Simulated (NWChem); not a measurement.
```tsv
	SMILES	formula	geometry optimised at
A	C=C(Cl)Br	C2H2BrCl	PBE0/def2-SVP
B	C([SiH3])(=O)[SiH2]Cl	CH5ClOSi2	PBE0/def2-SVP
C	C=C1CNC1	C4H7N	B3LYP/6-31G* (spherical d)
D	O1[SiH2]OC=C1	C2H4O2Si	B3LYP/6-31G* (spherical d)
```

Q: Rank by solvation free energy in water, lowest first, as NWChem gives it at PBE0/def2-SVP with SMD on gas-phase geometries. Flexible species stand in one conformer each, which need not be the lowest.

A: C (-5.1 kcal/mol), D (-1.5 kcal/mol), A (0.2 kcal/mol), B (1.1 kcal/mol)
